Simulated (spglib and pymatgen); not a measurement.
Space group P2₁/c (No. 14); a = 7.302 Å, b = 12.126 Å, c = 7.755 Å, α = γ = 90.00°, β = 104.74°

```tsv
atom	site	symmetry	x	y	z
Cs	4e	1	0.4544	0.2051	0.4978
Cs	4e	1	0.3351	0.9908	0.1326
Cs	4e	1	0.0218	0.7441	0.4128
Fe	4e	1	0.1560	0.5086	0.1501
O	4e	1	0.1185	0.0323	0.3977
O	4e	1	0.7042	0.1351	0.2695
O	4e	1	0.2524	0.3893	0.2967
```

Question: With the formal charges Cs +1, Fe +3, O -2, give the electrostatic site potentials and the Ewald energy per formula unit.

Answer: Ewald energy -125.12 eV per Cs3FeO3 (-12073 kJ/mol). Potentials: Cs (4e at 0.454, 0.205, 0.498) -9.19 V, Cs (4e at 0.335, 0.991, 0.133) -8.41 V, Cs (4e at 0.022, 0.744, 0.413) -7.98 V, Fe (4e) -33.73 V, O (4e at 0.118, 0.032, 0.398) 22.57 V, O (4e at 0.704, 0.135, 0.269) 19.60 V, O (4e at 0.252, 0.389, 0.297) 19.59 V (zero of potential: the cell average). This is the point-charge term alone, without repulsion, polarisation or covalency.

Structure: Materials Project mp-1193066, relaxed with DFT. (spglib and pymatgen; tolerance 0.01 Å.)
